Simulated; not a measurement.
**Worked example: self-consistent single point of MnSi (R3, 8 atoms in the cell) in the unnamed code**

Method: PBE (plane waves, PAW; the unnamed code).

Input:

Input for the unnamed code:
```yaml
crystal:
  lattice:
    - [4.546320, 0.000000, 0.000000]
    - [0.000000, 4.546320, 0.000000]
    - [0.000000, 0.000000, 4.546320]
  atoms:
    - { symbol: Mn, position_ang: [3.923474, 2.896006, 1.650314], spin: 1.0 }
    - { symbol: Mn, position_ang: [1.650314, 3.923474, 2.896006], spin: 1.0 }
    - { symbol: Mn, position_ang: [0.651715, 0.651715, 0.651715], spin: 1.0 }
    - { symbol: Mn, position_ang: [2.896006, 1.650314, 3.923474], spin: 1.0 }
    - { symbol: Si, position_ang: [0.704680, 1.568480, 2.977840] }
    - { symbol: Si, position_ang: [2.977840, 0.704680, 1.568480] }
    - { symbol: Si, position_ang: [3.841640, 3.841640, 3.841640] }
    - { symbol: Si, position_ang: [1.568480, 2.977840, 0.704680] }
basis:
  ecutwfc: 420.0
kpoints:
  mp_grid:
    grid: [5, 5, 5]
hamiltonian:
  xc: pbe
  pseudopotentials:
    kind: paw
magnetization:
  spin_polarized: true
scf:
  occupations:
    method: gaussian
    width: 0.1
output:
  forces: true
  eigenvalues: true
  stress: true
```

Output, abridged:

```
WARN dft: RAYON_NUM_THREADS=1 ignored (pool sized by the plan → 1); use --threads N
Pseudopotentials: kind: paw
Pseudopotential: Mn, paw, valence charge 15
Pseudopotential: Si, paw, valence charge 4
Crystal: 8 atoms, lattice volume = 93.968 Å³
Basis set: ecut = 420 eV, 1839 PW (Γ), exchange–correlation on 64×64×64 points (8 copies of the dense FFT grid, shifted against one another)
Bands: 48, of which v1, the nominal top of the filled ones, is band 38 counted from 1 (37 counted from 0)
Symmetry: 3 space group operations
Space group: R3 (ITA 146), of the structure as read, at distance tolerance 4.5e-5 Å
Magnetic group: BNS 146.10 (UNI 1240), of the structure as read, at distance tolerance 4.5e-5 Å
k-points: 23 of 125 (time reversal used)
Initial density: superposition of atomic densities (chi_scale 0.1, normalization cell)
Starting moments: Σ|m| = 4 μB on 4 of 8 sites
Initial wavefunctions: pseudopotential atomic-orbital guess
Eigensolver: davidson
Functional: x = pbe(κ = 0.804, μ = 0.2195149727645171), c = pbe(β = 0.06672455060314922)
SCF iter   1: F=—  HF=-18140.002120 eV  |F-HF|=—  |Δ(HF+E_count)|=         —  Δρ=5.16e-2 (↑5.16e-2 ↓4.08e-2)  dr2=5.37e0  dr2_m=1.56e-1  M=3.292 μB ∫|m|=3.626 μB  β_m=0.30  ethr=3.10e-3  ⟨swp⟩=6.5  Hψ=8369  notcnv=0
Mixer restart at iter 1: flushing history
all-band conjugate gradients solve this SCF's bands
preconditioner: auto → Kerker (q_TF=auto, 2.633 Å⁻¹)
spin=Collinear: Kerker preconditioning applied to the charge; magnetization (m = ρ↑ − ρ↓) channel mixes plain (no charge-response kernel on spin).
SCF iter   2: F=—  HF=-18137.213681 eV  |F-HF|=—  |Δ(HF+E_count)|=    2.79e0  Δρ=2.49e-2 (↑2.49e-2 ↓2.13e-2)  dr2=9.27e-1  dr2_m=2.07e-1  M=3.919 μB ∫|m|=4.309 μB  β_m=0.34  ethr=3.10e-3  ⟨swp⟩=2.4  Hψ=3654  notcnv=0  defer=157
SCF iter   3: F=—  HF=-18139.158733 eV  |F-HF|=—  |Δ(HF+E_count)|=    1.95e0  Δρ=2.26e-2 (↑2.26e-2 ↓1.42e-2)  dr2=8.82e-1  dr2_m=1.32e-1  M=3.969 μB ∫|m|=4.421 μB  β_m=0.52  ethr=1.22e-3  ⟨swp⟩=2.0  Hψ=2493  notcnv=0  defer=157
SCF iter   4: F=—  HF=-18142.083661 eV  |F-HF|=—  |Δ(HF+E_count)|=    2.92e0  Δρ=1.07e-2 (↑1.07e-2 ↓6.34e-3)  dr2=3.37e-1  dr2_m=2.39e-2  M=3.946 μB ∫|m|=4.512 μB  β_m=0.75  ethr=1.16e-3  ⟨swp⟩=2.9  Hψ=3711  notcnv=0  defer=157
SCF iter   5: F=—  HF=-18142.172847 eV  |F-HF|=—  |Δ(HF+E_count)|=   8.92e-2  Δρ=5.41e-3 (↑5.41e-3 ↓4.30e-3)  dr2=6.76e-2  dr2_m=5.98e-4  M=3.900 μB ∫|m|=4.561 μB  β_m=0.88  ethr=4.43e-4  ⟨swp⟩=2.8  Hψ=4004  notcnv=0  defer=159
SCF iter   6: F=—  HF=-18142.256964 eV  |F-HF|=—  |Δ(HF+E_count)|=   8.41e-2  Δρ=3.22e-3 (↑3.22e-3 ↓2.51e-3)  dr2=2.76e-2  dr2_m=1.75e-4  M=3.924 μB ∫|m|=4.585 μB  β_m=0.94  ethr=8.89e-5  ⟨swp⟩=2.0  Hψ=3098  notcnv=0  defer=159
SCF iter   7: F=—  HF=-18142.263549 eV  |F-HF|=—  |Δ(HF+E_count)|=   6.59e-3  Δρ=1.34e-3 (↑1.34e-3 ↓5.47e-4)  dr2=2.80e-3  dr2_m=1.64e-4  M=3.935 μB ∫|m|=4.599 μB  β_m=0.70  ethr=3.64e-5  ⟨swp⟩=2.0  Hψ=3179  notcnv=0  defer=159
SCF iter   8: F=—  HF=-18142.263532 eV  |F-HF|=—  |Δ(HF+E_count)|=   1.72e-5  Δρ=2.76e-4 (↑1.66e-4 ↓2.76e-4)  dr2=5.77e-5  dr2_m=2.01e-5  M=3.938 μB ∫|m|=4.601 μB  β_m=0.69  ethr=3.68e-6  ⟨swp⟩=2.0  Hψ=3469  notcnv=0  defer=159
SCF iter   9: F=—  HF=-18142.263474 eV  |F-HF|=—  |Δ(HF+E_count)|=   5.83e-5  Δρ=7.70e-5 (↑7.70e-5 ↓7.16e-5)  dr2=4.65e-6  dr2_m=3.01e-6  M=3.937 μB ∫|m|=4.599 μB  β_m=0.85  ethr=7.60e-8  ⟨swp⟩=2.2  Hψ=3019  notcnv=0  defer=159
SCF iter  10: F=—  HF=-18142.263475 eV  |F-HF|=—  |Δ(HF+E_count)|=   1.33e-6  Δρ=1.53e-5 (↑1.53e-5 ↓8.13e-6)  dr2=3.24e-7  dr2_m=5.49e-8  M=3.937 μB ∫|m|=4.599 μB  β_m=0.92  ethr=6.12e-9  ⟨swp⟩=2.1  Hψ=3379  notcnv=0  defer=159
SCF iter  11: F=—  HF=-18142.263475 eV  |F-HF|=—  |Δ(HF+E_count)|=   4.97e-8  Δρ=4.68e-6 (↑1.84e-6 ↓4.68e-6)  dr2=3.78e-8  dr2_m=4.82e-9  M=3.937 μB ∫|m|=4.599 μB  β_m=0.96  ethr=4.26e-10  ⟨swp⟩=2.0  Hψ=3223  notcnv=0  defer=159
SCF iter  12: F=—  HF=-18142.263475 eV  |F-HF|=—  |Δ(HF+E_count)|=   2.99e-9  Δρ=3.35e-6 (↑3.35e-6 ↓1.22e-6)  dr2=1.65e-8  dr2_m=1.05e-9  M=3.937 μB ∫|m|=4.599 μB  β_m=0.98  ethr=4.98e-11  ⟨swp⟩=2.0  Hψ=3093  notcnv=0  defer=159
SCF iter  13: F=—  HF=-18142.263475 eV  |F-HF|=—  |Δ(HF+E_count)|=   6.34e-9  Δρ=5.22e-6 (↑4.37e-6 ↓5.22e-6)  dr2=1.11e-7  dr2_m=2.56e-10  M=3.937 μB ∫|m|=4.599 μB  β_m=0.96  ethr=2.18e-11  ⟨swp⟩=2.0  Hψ=2460  notcnv=0  defer=159
SCF iter  14: F=-18142.263475 eV  HF=-18142.263475 eV  |F-HF|=1.56e-9  |Δ(HF+E_count)|=   4.45e-9  Δρ=5.73e-7 (↑5.73e-7 ↓5.62e-7)  dr2=1.56e-9  dr2_m=1.55e-12  M=3.937 μB ∫|m|=4.599 μB  ethr=2.18e-11  ⟨swp⟩=8.5  Hψ=7864  notcnv=0
SCF 1 converged in 14 iterations: F = -18142.263475 eV  dr2 = 1.56e-9
SCF converged after 14 iterations
Magnetization: 3.9366 μB (39.9683 up, 36.0317 down)
Absolute magnetization: 4.5988 μB (∫|ρ↑−ρ↓|, with the PAW one-centre terms)
Spin contamination: 0.0736 ħ² per cell (⟨S²⟩ above its minimum at these occupations)
Per-site moments (μB) at R_I (Å): [(0.9901448486090432, 0.948478773152081), (0.9901448486090441, 0.948478773152081), (1.0463426714812318, 0.9691048352421099), (0.9901448486090431, 0.948478773152081), (-0.042703208183557176, 0.948478773152081), [...]
Free energy (F): -18142.263475 eV
Harris-Foulkes:  -18142.263475 eV  (|F-HF|=1.56e-9)
Internal energy: -18142.245507 eV  (E = F + TS)
E sigma→0 (E₀):  -18142.254491 eV
Entropy (-TS):   -0.017968 eV (-2.246 meV/atom)
Fermi energy:    15.725070 eV
--- Per-component energies (eV) ---
  E_band       = -742.046303
  E_kinetic    = 1415.599487
  E_local      = -8602.784297  (includes V_loc(G=0)·N_el)
  E_nonlocal   = 1051.993752
  E_hartree    = 3689.968008
  E_xc         = -690.546252
  E_vxc        = -789.612880  (∫ρ·V_xc dr)
  E_paw        = -7245.453146  (= ΣΔE_a)
  E_vpaw       = -1197.176555  (= ΣTr[D̂ρ^β])
  E_aug_tail   = -0.000013  (compensation charges beyond the density's cutoff)
  E_ewald      = -7761.023046
  E_smearing   = -0.017968  (= −TS)
  E_closure    = 0.000000  (closes the sum)
  Σ components = -18142.263475   (vs F -18142.263475, Δ=0.00e0)
--- Forces (eV/Å), atoms counted from 1 ---
  atom   1  Mn     0.12982573    -0.06554936     0.10739100
  atom   2  Mn     0.10739100     0.12982573    -0.06554936
  atom   3  Mn    -0.47021095    -0.47021095    -0.47021095
  atom   4  Mn    -0.06554936     0.10739100     0.12982573
  atom   5  Si     0.01837105     0.01261040     0.10350393
  atom   6  Si     0.10350393     0.01837105     0.01261040
  atom   7  Si     0.16406022     0.16406022     0.16406022
  atom   8  Si     0.01261040     0.10350393     0.01837105
  max |Σ_I F_I| component: 2.03e-6 eV/Å
--- Stress (GPa, compression-positive) ---
       -4.258346      -0.078897      -0.078897
       -0.078897      -4.258346      -0.078897
       -0.078897      -0.078897      -4.258346
  P = ⅓ Tr σ = -4.2583 GPa (-42.583 kbar)
  The stress holds the Pulay correction. Without it, at fixed plane waves, as pw.x and ABINIT print it: P = -4.3043 GPa
--- Band table (eV; the first three rows and the last of 46) ---
  k-point 0 ↑: bands = ["-63.7957", "-63.7683", "-63.7549", "-63.7549", "-32.6427", "-32.6427", "-32.6261", "-32.5715", "-32.5715", "-32.5563", "-32.5528", "-32.5528", "-32.4840", "-32.4680", "-32.4680", "-32.4148", "2.9590", "7.9546", "7.9546", [...]
  k-point 1 ↑: bands = ["-63.7948", "-63.7686", "-63.7572", "-63.7532", "-32.6540", "-32.6444", "-32.6130", "-32.5790", "-32.5659", "-32.5637", "-32.5517", "-32.5431", "-32.4841", "-32.4703", "-32.4627", "-32.4197", "3.2435", "6.7637", "8.1135", [...]
  k-point 2 ↑: bands = ["-63.7933", "-63.7694", "-63.7586", "-63.7525", "-32.6596", "-32.6535", "-32.5942", "-32.5844", "-32.5724", "-32.5647", "-32.5461", "-32.5383", "-32.4843", "-32.4717", "-32.4510", "-32.4324", "4.0666", "5.3225", "8.5483", [...]
  k-point 22 ↓: bands = ["-62.6381", "-62.6345", "-62.6314", "-62.6093", "-31.6206", "-31.6149", "-31.6008", "-31.5756", "-31.4102", "-31.4024", "-31.3844", "-31.3743", "-31.3083", "-31.3055", "-31.2919", "-31.2903", "5.9401", "6.4690", "7.0697", [...]
```

The run converged in 14 iterations.

The starting cell has typed, rounded lattice constants, without a prior relaxation at this level. Its lattice was rescaled by up to half a per cent. One atom was moved a little off its site on purpose. The magnetic order is the one reached from the typed start; others were not searched systematically. With a pressure of about -4 GPa the cell is away from its equilibrium volume at this level. The unnamed code's pressure includes its estimate of the finite-basis (Pulay) stress.
